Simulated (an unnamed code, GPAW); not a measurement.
## Ballistic transport through pentane-1,5-dithiol between two Ir chains, from relaxation to T(E)

Aim: the conductance of pentane-1,5-dithiol between two Ir chains after relaxation, and whether geometry, basis or functional moves it most.

Program: GPAW 26.7.0 and the unnamed code. Level of theory: unnamed-code plane waves; relaxation of the junction with the lead ends held; PAW set soft_1, in the first sound run; inputs show where later runs differ. Results are calculated unless marked as measured.

### 1. Set-up

The cell holds 33 atoms: 16 Ir, 2 S, 10 H and 5 C. Cell: a = 12.023 Å, b = 12.520 Å, c = 42.950 Å, α = 90.0°, β = 90.0°, γ = 90.0°. Regions: left lead, 8 atoms (8 Ir); channel, 17 atoms (2 S, 10 H and 5 C); right lead, 8 atoms (8 Ir). Vacuum lies along a and b. The structure is stacked along c, and the current runs across the ab planes.

### 2. Relaxing the atoms

Transmission follows bond lengths closely, so the atoms between the held lead ends are relaxed first, from a slightly shaken start that lets symmetry break.

input.yaml reads:

```yaml
crystal:
  lattice:
    - [12.0226383892, 0.0, 0.0]
    - [0.0, 12.5203892284, 0.0]
    - [0.0, 0.0, 42.9498330709]
  atoms:
    - { symbol: Ir, position: [0.5, 0.5, 0.0267754242] }
    - { symbol: Ir, position: [0.5, 0.5, 0.0803262726] }
    - { symbol: Ir, position: [0.5, 0.5, 0.133877121] }
    - { symbol: Ir, position: [0.5, 0.5, 0.1874279694] }
    - { symbol: Ir, position: [0.5, 0.5, 0.2409788178] }
    - { symbol: Ir, position: [0.5, 0.5, 0.2945296663] }
    - { symbol: Ir, position: [0.5009940496, 0.4986514237, 0.3484918096] }
    - { symbol: Ir, position: [0.500105097, 0.4962359784, 0.4023310082] }
    - { symbol: S, position: [0.5899545743, 0.3313152269, 0.4078308788] }
    - { symbol: H, position: [0.7300625823, 0.3985121726, 0.4402610878] }
    - { symbol: H, position: [0.731911238, 0.2560868928, 0.4410339204] }
    - { symbol: C, position: [0.6768695867, 0.3275862673, 0.4414593965] }
    - { symbol: C, position: [0.6050202441, 0.3286557395, 0.4702172437] }
    - { symbol: H, position: [0.5510569625, 0.3980993403, 0.4701229241] }
    - { symbol: H, position: [0.551849527, 0.2601693848, 0.4697552854] }
    - { symbol: H, position: [0.7297050259, 0.4055311637, 0.4989431042] }
    - { symbol: C, position: [0.677472841, 0.3322530401, 0.4998765858] }
    - { symbol: H, position: [0.7310228626, 0.2582586395, 0.5010790861] }
    - { symbol: H, position: [0.5537610439, 0.2578566708, 0.5291064147] }
    - { symbol: H, position: [0.5500301492, 0.3997142422, 0.5295088805] }
    - { symbol: C, position: [0.6010433689, 0.3318913591, 0.529237286] }
    - { symbol: C, position: [0.6758116469, 0.3314709577, 0.5593059494] }
    - { symbol: H, position: [0.7269188673, 0.2614678654, 0.5597642797] }
    - { symbol: H, position: [0.7291062821, 0.4047703139, 0.5587293928] }
    - { symbol: S, position: [0.5888381191, 0.3307456612, 0.592977109] }
    - { symbol: Ir, position: [0.5034751879, 0.5004744606, 0.5995697065] }
    - { symbol: Ir, position: [0.4973695981, 0.497725007, 0.6528524665] }
    - { symbol: Ir, position: [0.5, 0.5, 0.7054703337] }
    - { symbol: Ir, position: [0.5, 0.5, 0.7590211822] }
    - { symbol: Ir, position: [0.5, 0.5, 0.8125720306] }
    - { symbol: Ir, position: [0.5, 0.5, 0.866122879] }
    - { symbol: Ir, position: [0.5, 0.5, 0.9196737274] }
    - { symbol: Ir, position: [0.5, 0.5, 0.9732245758] }
kpoints:
  mp_grid: { grid: [1, 1, 2] }
hamiltonian:
  xc: pbe
  pseudopotentials: { kind: paw, paw: { folder: soft_1 } }
scf:
  occupations: { method: fermi_dirac, width: 0.1 }
relax:
  f_tol: 0.03
  max_steps: 80
  constraints: [{ sites: [0, 1, 2, 3, 4, 5, 27, 28, 29, 30, 31, 32] }]
```

On the command line:

```sh
dft run input.yaml --threads 4 --pin off --max-ram 8192MiB --backend cpu --events-out ev --progress --plain --runs-dir out
```

Numbers of over 12 decimals in the logs are rounded to 6 here.

The log of the run:

```text
Engine: dft, aarch64-unknown-linux-gnu
Pseudopotentials: kind: paw
Pseudopotential: Ir, paw, valence charge 17, recommended cutoff 420 eV (normal), soft_1/Ir.paw
Pseudopotential: S, paw, valence charge 6, recommended cutoff 420 eV (normal), soft_1/S.paw
Pseudopotential: H, paw, valence charge 1, recommended cutoff 420 eV (normal), soft_1/H.paw
Pseudopotential: C, paw, valence charge 4, recommended cutoff 420 eV (normal), soft_1/C.paw
Functional definition: PBE
  parameter kappa = 0.804
  parameter beta = 0.066725
  exchange = pbe_x(kappa = kappa, mu = beta*pi^2/3)
  correlation = pbe_c(beta = beta)
Crystal: 33 atoms, lattice volume = 6465.157 Å³
Basis set: ecut = 420 eV, 126235 PW (Γ), exchange–correlation on 162×180×576 points (8 copies of the dense FFT grid, shifted against one another)
Bands: 190, of which v1, the nominal top of the filled ones, is band 157 counted from 1 (156 counted from 0)
Symmetry: 1 space group operations
Space group: P1 (ITA 1), of the structure as read, at distance tolerance 1.9e-4 Å
k-points: 2
Non-local potential: Ir, projectors of the file, l = 0: 3, l = 1: 2, l = 2: 2, l = 3: 1
Non-local potential: S, projectors of the file, l = 0: 2, l = 1: 2, l = 2: 1
Non-local potential: H, projectors of the file, l = 0: 2, l = 1: 1
Non-local potential: C, projectors of the file, l = 0: 2, l = 1: 2, l = 2: 1
PAW form: soft (Blöchl's): semilocal exchange-correlation on the pseudo side does not see the compensation charge
PAW one-centre angular grid: Ir, 590 points (default); XC on 64 Gauss nodes
PAW one-centre angular grid: S, 110 points (default); XC on 64 Gauss nodes
PAW one-centre angular grid: H, 110 points (default); XC on 64 Gauss nodes
PAW one-centre angular grid: C, 110 points (default); XC on 64 Gauss nodes
Initial density: superposition of atomic densities (neutral atoms: chi_scale 0, normalization atom)
Initial wavefunctions: pseudopotential atomic-orbital guess
Functional: x = pbe(κ = 0.804, μ = 0.219515), c = pbe(β = 0.066725)
SCF iter   1: F=—  HF=-194160.782220 eV  |F-HF|=—  |Δ(HF+E_count)|=         —  Δρ=2.44e-2  dr2=6.43e1  ethr=3.10e-3  ⟨swp⟩=8.5  Hψ=1584  notcnv=0  defer=3
preconditioner: auto → LDOS  [metal: Δε(μ)=0.134 eV  Ē_g=5.234 eV  σ=0.100 eV  W_gap=0.30  n_scr=494 (ndim 8)  ℏωp=6.2 eV  f_vac=0.823  D(μ)=40.99/eV (n_scr^D=126)  β→1.0]
SCF iter   2: F=—  HF=-194153.063990 eV  |F-HF|=—  |Δ(HF+E_count)|=    7.72e0  Δρ=1.68e-2  dr2=2.62e1  ethr=3.10e-3  ⟨swp⟩=5.5  Hψ=1029  notcnv=0  defer=10
SCF iter   3: F=—  HF=-194148.557991 eV  |F-HF|=—  |Δ(HF+E_count)|=    4.51e0  Δρ=3.75e-3  dr2=1.38e0  ethr=3.10e-3  ⟨swp⟩=4.0  Hψ=1008  notcnv=0  defer=7
SCF iter   4: F=—  HF=-194148.291209 eV  |F-HF|=—  |Δ(HF+E_count)|=   2.67e-1  Δρ=1.38e-3  dr2=2.06e-1  ethr=4.40e-4  ⟨swp⟩=3.0  Hψ=779  notcnv=0  defer=7
SCF iter   5: F=—  HF=-194148.265314 eV  |F-HF|=—  |Δ(HF+E_count)|=   2.59e-2  Δρ=5.16e-4  dr2=3.65e-2  ethr=6.57e-5  ⟨swp⟩=2.5  Hψ=598  notcnv=0  defer=7
SCF iter   6: F=—  HF=-194148.267771 eV  |F-HF|=—  |Δ(HF+E_count)|=   2.46e-3  Δρ=2.95e-4  dr2=1.15e-2  ethr=1.16e-5  ⟨swp⟩=2.0  Hψ=568  notcnv=0  defer=7
SCF iter   7: F=—  HF=-194148.269813 eV  |F-HF|=—  |Δ(HF+E_count)|=   2.04e-3  Δρ=1.16e-4  dr2=2.04e-3  ethr=3.65e-6  ⟨swp⟩=2.0  Hψ=466  notcnv=0  defer=7
SCF iter   8: F=—  HF=-194148.270180 eV  |F-HF|=—  |Δ(HF+E_count)|=   3.67e-4  Δρ=6.12e-5  dr2=6.04e-4  ethr=6.49e-7  ⟨swp⟩=2.5  Hψ=516  notcnv=0  defer=7
SCF iter   9: F=—  HF=-194148.270247 eV  |F-HF|=—  |Δ(HF+E_count)|=   6.73e-5  Δρ=3.09e-5  dr2=1.51e-4  ethr=1.92e-7  ⟨swp⟩=1.5  Hψ=444  notcnv=0  defer=7
SCF iter  10: F=—  HF=-194148.270253 eV  |F-HF|=—  |Δ(HF+E_count)|=   5.75e-6  Δρ=1.71e-5  dr2=4.68e-5  ethr=4.82e-8  ⟨swp⟩=1.5  Hψ=468  notcnv=0  defer=7
SCF iter  11: F=-194148.270256 eV  HF=-194148.270257 eV  |F-HF|=9.28e-7  |Δ(HF+E_count)|=   4.53e-6  Δρ=6.65e-6  dr2=4.53e-6  ethr=7.17e-9  ⟨swp⟩=4.0  Hψ=1161  notcnv=0
SCF 1 converged in 11 iterations: F = -194148.270256 eV  dr2 = 4.53e-6
  greatest PAW one-centre occupation: 1.000 electrons in one spin orbital (limit 2), on the Ir atom at site 27 (counted from 0), in its partial waves of l = 0
relax step   1: F+E_penalty+E_count = -194148.27025619 eV  Δ(F+E_penalty+E_count) = +0.000e0 eV  max|allowed force component| = 3.022e0 eV/Å  Δτ_max = 0.0000 Å  (11 SCF iters, dr2 threshold 2.25e-5 eV, accepted)
Initial density: handed on by an earlier stage of this run
Initial wavefunctions: those handed on with the density
iter 1 solved again at ethr=2.94e-3 eV; its pass at ethr=3.10e-3 eV (dr2=9.22e0 eV) is discarded
SCF iter   1: F=—  HF=-194149.406895 eV  |F-HF|=—  |Δ(HF+E_count)|=         —  Δρ=5.77e-3  dr2=8.08e0  ethr=2.94e-3  ⟨swp⟩=1.0  Hψ=1491  notcnv=0  defer=1
preconditioner: auto → LDOS  [metal: Δε(μ)=0.044 eV  Ē_g=4.970 eV  σ=0.100 eV  W_gap=0.11  n_scr=494 (ndim 8)  ℏωp=6.3 eV  f_vac=0.840  D(μ)=54.19/eV (n_scr^D=212)  β→1.0]
SCF iter   2: F=—  HF=-194149.253625 eV  |F-HF|=—  |Δ(HF+E_count)|=   1.53e-1  Δρ=2.40e-3  dr2=9.39e-1  ethr=2.57e-3  ⟨swp⟩=2.0  Hψ=588  notcnv=0  defer=2
SCF iter   3: F=—  HF=-194149.210377 eV  |F-HF|=—  |Δ(HF+E_count)|=   4.32e-2  Δρ=1.53e-3  dr2=2.75e-1  ethr=2.99e-4  ⟨swp⟩=3.0  Hψ=772  notcnv=0  defer=10
SCF iter   4: F=—  HF=-194149.151690 eV  |F-HF|=—  |Δ(HF+E_count)|=   5.87e-2  Δρ=2.84e-4  dr2=1.12e-2  ethr=8.77e-5  ⟨swp⟩=2.0  Hψ=676  notcnv=0  defer=10
SCF iter   5: F=—  HF=-194149.157336 eV  |F-HF|=—  |Δ(HF+E_count)|=   5.65e-3  Δρ=1.73e-4  dr2=4.69e-3  ethr=3.55e-6  ⟨swp⟩=2.0  Hψ=477  notcnv=0  defer=10
SCF iter   6: F=—  HF=-194149.158518 eV  |F-HF|=—  |Δ(HF+E_count)|=   1.18e-3  Δρ=1.06e-4  dr2=1.46e-3  ethr=1.50e-6  ⟨swp⟩=2.0  Hψ=424  notcnv=0  defer=10
SCF iter   7: F=—  HF=-194149.158462 eV  |F-HF|=—  |Δ(HF+E_count)|=   5.62e-5  Δρ=4.65e-5  dr2=2.87e-4  ethr=4.65e-7  ⟨swp⟩=2.0  Hψ=529  notcnv=0  defer=10
SCF iter   8: F=-194149.158548 eV  HF=-194149.158542 eV  |F-HF|=6.58e-6  |Δ(HF+E_count)|=   7.98e-5  Δρ=2.26e-5  dr2=6.96e-5  ethr=3.18e-8  ⟨swp⟩=3.5  Hψ=1286  notcnv=0
SCF 2 converged in 8 iterations: F = -194149.158548 eV  dr2 = 6.96e-5
  greatest PAW one-centre occupation: 1.000 electrons in one spin orbital (limit 2), on the Ir atom at site 5 (counted from 0), in its partial waves of l = 0
relax step   2: F+E_penalty+E_count = -194149.15854840 eV  Δ(F+E_penalty+E_count) = -8.883e-1 eV  max|allowed force component| = 1.069e0 eV/Å  Δτ_max = 0.1946 Å  (8 SCF iters, dr2 threshold 1.00e-4 eV, accepted)
iter 1 solved again at ethr=6.63e-4 eV; its pass at ethr=3.10e-3 eV (dr2=2.08e0 eV) is discarded
[...]
relax step  35: F+E_penalty+E_count = -194151.74917672 eV  Δ(F+E_penalty+E_count) = -1.841e-3 eV  max|allowed force component| = 1.454e-1 eV/Å  Δτ_max = 0.1553 Å  (10 SCF iters, accepted)
relax step  36: F+E_penalty+E_count = -194151.75272574 eV  Δ(F+E_penalty+E_count) = -3.549e-3 eV  max|allowed force component| = 6.207e-2 eV/Å  Δτ_max = 0.0385 Å  (6 SCF iters, dr2 threshold 9.43e-6 eV, accepted)
relax step  37: F+E_penalty+E_count = -194151.75480897 eV  Δ(F+E_penalty+E_count) = -2.083e-3 eV  max|allowed force component| = 8.701e-3 eV/Å  Δτ_max = 0.0411 Å  (8 SCF iters, accepted)
relax step  38: F+E_penalty+E_count = -194151.75700193 eV  Δ(F+E_penalty+E_count) = -2.193e-3 eV  max|allowed force component| = 9.150e-2 eV/Å  Δτ_max = 0.1504 Å  (10 SCF iters, accepted)
relax step  39: F+E_penalty+E_count = -194151.75859965 eV  Δ(F+E_penalty+E_count) = -1.598e-3 eV  max|allowed force component| = 5.396e-2 eV/Å  Δτ_max = 0.0414 Å  (9 SCF iters, accepted)
relax step  40: F+E_penalty+E_count = -194151.76011349 eV  Δ(F+E_penalty+E_count) = -1.514e-3 eV  max|allowed force component| = 2.207e-2 eV/Å  Δτ_max = 0.0717 Å  (7 SCF iters, dr2 threshold 1.01e-6 eV, accepted)
relax step  41: F+E_penalty+E_count = -194151.76011424 eV  Δ(F+E_penalty+E_count) = -7.580e-7 eV  max|allowed force component| = 2.233e-2 eV/Å  Δτ_max = 0.0000 Å  (4 SCF iters, accepted)
relax step  42: F+E_penalty+E_count = -194151.76065953 eV  Δ(F+E_penalty+E_count) = -5.453e-4 eV  max|allowed force component| = 1.006e-1 eV/Å  Δτ_max = 0.1589 Å  (10 SCF iters, accepted)
relax step  43: F+E_penalty+E_count = -194151.76204694 eV  Δ(F+E_penalty+E_count) = -1.387e-3 eV  max|allowed force component| = 2.574e-2 eV/Å  Δτ_max = 0.0337 Å  (6 SCF iters, dr2 threshold 1.01e-5 eV, accepted)
iter 1 solved again at ethr=6.02e-10 eV; its pass at ethr=3.10e-3 eV (dr2=1.89e-6 eV) is discarded
SCF iter   1: F=—  HF=-194151.761928 eV  |F-HF|=—  |Δ(HF+E_count)|=         —  Δρ=3.43e-6  dr2=1.89e-6  ethr=6.02e-10  ⟨swp⟩=2.0  Hψ=1064  notcnv=0  defer=3
preconditioner: auto → LDOS  [metal: Δε(μ)=0.035 eV  Ē_g=4.994 eV  σ=0.100 eV  W_gap=0.09  n_scr=494 (ndim 8)  ℏωp=6.3 eV  f_vac=0.839  D(μ)=47.02/eV (n_scr^D=162)  β→1.0]
SCF iter   2: F=—  HF=-194151.762047 eV  |F-HF|=—  |Δ(HF+E_count)|=   1.19e-4  Δρ=1.95e-6  dr2=4.02e-7  ethr=6.02e-10  ⟨swp⟩=2.0  Hψ=444  notcnv=0  defer=3
SCF iter   3: F=—  HF=-194151.762048 eV  |F-HF|=—  |Δ(HF+E_count)|=   8.15e-7  Δρ=1.50e-6  dr2=3.62e-7  ethr=3.18e-11  ⟨swp⟩=5.0  Hψ=1397  notcnv=0
SCF iter   4: F=-194151.762048 eV  HF=-194151.762048 eV  |F-HF|=4.04e-8  |Δ(HF+E_count)|=   2.09e-7  Δρ=3.08e-7  dr2=1.11e-8  ethr=3.18e-11  ⟨swp⟩=4.0  Hψ=1381  notcnv=0
SCF 44 converged in 4 iterations: F = -194151.762048 eV  dr2 = 1.11e-8
relax step  44: F+E_penalty+E_count = -194151.76204847 eV  Δ(F+E_penalty+E_count) = -1.536e-6 eV  max|allowed force component| = 2.559e-2 eV/Å  Δτ_max = 0.0000 Å  (4 SCF iters, accepted)
SCF converged after 4 iterations
Free energy (F): -194151.762048 eV
Harris-Foulkes:  -194151.762048 eV  (|F-HF|=4.04e-8)
Internal energy: -194150.272530 eV  (E = F + TS)
E sigma→0 (E₀):  -194151.017289 eV
Entropy (-TS):   -1.489518 eV (-45.137 meV/atom)
Fermi energy:    -4.066688 eV
--- Per-component energies (eV) ---
  E_band       = -9473.228311
  E_kinetic    = 9396.488204
  E_local      = -111243.763471  (includes V_loc(G=0)·N_el)
  E_nonlocal   = 3275.232015
  E_hartree    = 49133.397702
  E_xc         = -4121.246653
  E_vxc        = -4584.510455  (∫ρ·V_xc dr)
  E_paw        = -149982.671864  (= ΣΔE_a)
  E_vpaw       = -4583.462658  (= ΣTr[D̂ρ^β])
  E_aug_tail   = -0.004926  (compensation charges beyond the density's cutoff)
  E_ewald      = 9392.296462
  E_smearing   = -1.489518  (= −TS)
  E_closure    = 0.000000  (closes the sum)
  Σ components = -194151.762048   (vs F -194151.762048, Δ=0.00e0)
--- Forces (eV/Å), atoms counted from 1 ---
  atom   1  Ir    -0.02369389     0.04171516    -0.04479406
  atom   2  Ir     0.01289820    -0.02916722    -0.20043311
  atom   3  Ir    -0.02037718     0.05684227     0.05594314
  atom   4  Ir     0.01886996    -0.02301887     0.50237289
  atom   5  Ir     0.14510089    -0.27862539    -0.63454434
  atom   6  Ir    -0.13054124     0.23395889    -0.12335557
  atom   7  Ir     0.00314922    -0.00437104    -0.00134442
  atom   8  Ir    -0.00630068     0.00324337    -0.00551624
  atom   9  S      0.00628063     0.01087480     0.01074113
  atom  10  H      0.00850697    -0.01992108     0.00253989
  atom  11  H     -0.02241996    -0.00561048     0.00152603
  atom  12  C     -0.00057161    -0.00645271     0.01140430
  atom  13  C     -0.00181950    -0.00454383    -0.01660212
  atom  14  H      0.02558521     0.00557122    -0.00004076
  atom  15  H     -0.00974494     0.02449177    -0.00017562
  atom  16  H      0.00750943    -0.02166697     0.00041010
  atom  17  C     -0.00001055     0.00486849     0.01005072
  atom  18  H     -0.02383887    -0.00432352    -0.00026113
  atom  19  H     -0.00881638     0.02272939    -0.00117654
  atom  20  H      0.02358892     0.00565492    -0.00041971
  atom  21  C     -0.00275472    -0.00700136    -0.00207986
  atom  22  C      0.00075666     0.01108597    -0.00698112
  atom  23  H     -0.01513689    -0.00487378    -0.00074693
  atom  24  H      0.00374430    -0.01341386     0.00026247
  atom  25  S      0.00195224     0.00195357    -0.00094573
  atom  26  Ir    -0.00089228    -0.00597346    -0.00308409
  atom  27  Ir     0.00685105     0.00202641    -0.00255602
  atom  28  Ir    -0.11576342     0.24481807     0.13402544
  atom  29  Ir     0.12476733    -0.28868928     0.62393304
  atom  30  Ir     0.01697033    -0.02380108    -0.49753031
  atom  31  Ir    -0.01336665     0.05883621    -0.05411452
  atom  32  Ir     0.00973997    -0.03082825     0.19825672
  atom  33  Ir    -0.02012827     0.04349976     0.04523778
  max |Σ_I F_I| component: 1.12e-4 eV/Å
--- Relaxed structure (44 steps of the walk, 43 accepted, 0 SCFs on fresh bases) ---
  F+E_penalty+E_count = -194151.76204847 eV   max|allowed force component| = 2.559e-2 eV/Å
  atoms:
    - { symbol: Ir, position: [0.5, 0.5, 0.026775] }
    - { symbol: Ir, position: [0.5, 0.5, 0.0803262726] }
    - { symbol: Ir, position: [0.5, 0.5, 0.133877] }
    - { symbol: Ir, position: [0.5, 0.5, 0.1874279694] }
    - { symbol: Ir, position: [0.5, 0.5, 0.240979] }
    - { symbol: Ir, position: [0.5, 0.5, 0.294530] }
    - { symbol: Ir, position: [0.563706, 0.356251, 0.321922] }
    - { symbol: Ir, position: [0.515573, 0.324827, 0.371802] }
    - { symbol: S, position: [0.607473, 0.235208, 0.405939] }
    - { symbol: H, position: [0.595545, 0.395537, 0.438781] }
    - { symbol: H, position: [0.730685, 0.337140, 0.438935] }
    - { symbol: C, position: [0.641128, 0.319860, 0.440319] }
    - { symbol: C, position: [0.611887, 0.258397, 0.470043] }
    - { symbol: H, position: [0.522044, 0.241049, 0.470083] }
    - { symbol: H, position: [0.654421, 0.180384, 0.469875] }
    - { symbol: H, position: [0.602110, 0.398337, 0.499723] }
    - { symbol: C, position: [0.642656, 0.319314, 0.499882] }
    - { symbol: H, position: [0.733010, 0.334363, 0.500385] }
    - { symbol: H, position: [0.649534, 0.179557, 0.529725] }
    - { symbol: H, position: [0.517793, 0.241311, 0.528320] }
    - { symbol: C, position: [0.607724, 0.257908, 0.529290] }
    - { symbol: C, position: [0.633779, 0.318465, 0.559385] }
    - { symbol: H, position: [0.723425, 0.333532, 0.561910] }
    - { symbol: H, position: [0.590075, 0.395257, 0.560355] }
    - { symbol: S, position: [0.591965, 0.234669, 0.593210] }
    - { symbol: Ir, position: [0.505715, 0.328697, 0.627504] }
    - { symbol: Ir, position: [0.553379, 0.353170, 0.677750] }
    - { symbol: Ir, position: [0.5, 0.5, 0.705470] }
    - { symbol: Ir, position: [0.5, 0.5, 0.759021] }
    - { symbol: Ir, position: [0.5, 0.5, 0.812572] }
    - { symbol: Ir, position: [0.5, 0.5, 0.866122879] }
    - { symbol: Ir, position: [0.5, 0.5, 0.919674] }
    - { symbol: Ir, position: [0.5, 0.5, 0.973225] }
```

It took 36 min on 4 threads of Arm Neoverse V1, shared host; peak memory 6.9 GiB; 2.3 h of CPU time.

Step by step (22 of 44):

```
step  energy less that of the first step (eV)  largest force component (eV/Å)
   1                                   0.0000                          3.0217
   3                                  -1.0806                          0.5603
   5                                  -1.4944                          0.5888
   7                                  -2.0433                          0.6642
   9                                  -2.6148                          0.3727
  11                                  -2.9884                          0.2147
  13                                  -3.1721                          0.2202
  15                                  -3.2660                          0.2989
  17                                  -3.3475                          0.2631
  19                                  -3.3744                          0.4222
  21                                  -3.3964                          0.0532
  24                                  -3.4217                          0.2366
  26                                  -3.4366                          0.0643
  28                                  -3.4472                          0.2372
  30                                  -3.4638                          0.0085
  32                                  -3.4673                          0.1796
  34                                  -3.4771                          0.0536
  36                                  -3.4825                          0.0621
  38                                  -3.4867                          0.0915
  40                                  -3.4899                          0.0221
  42                                  -3.4904                          0.1006
  44                                  -3.4918                          0.0256
```

Relaxation step 20 was tried and not accepted.

The atoms that moved most (Å):

```csv
atom,dx,dy,dz,length
Ir8,0.186,-2.146,-1.311,2.522
Ir26,0.027,-2.151,1.200,2.463
Ir7,0.754,-1.783,-1.141,2.247
Ir27,0.673,-1.810,1.069,2.207
H20,-0.388,-1.983,-0.051,2.021
H14,-0.349,-1.966,-0.002,1.997
H24,-1.672,-0.119,0.070,1.677
H10,-1.617,-0.037,-0.064,1.619
```

This step gave:

```
free energy         : -194151.7620 eV
smearing term TS    : 1.490 eV
symmetry operations : 1
```

The relaxation lowered the energy of the cell by 3.49 eV.

(Part 1 of 4 ends here.)

[Logs are printed without paths, hosts, clocks, repeated set-up lines and the standing remarks that a program may print on its own settings, such as how far it seeks lower states.]

[Hosts, paths, dates, database ids (printed as entryN), source tags and the programs' standing remarks are cut or masked in the printed files.]
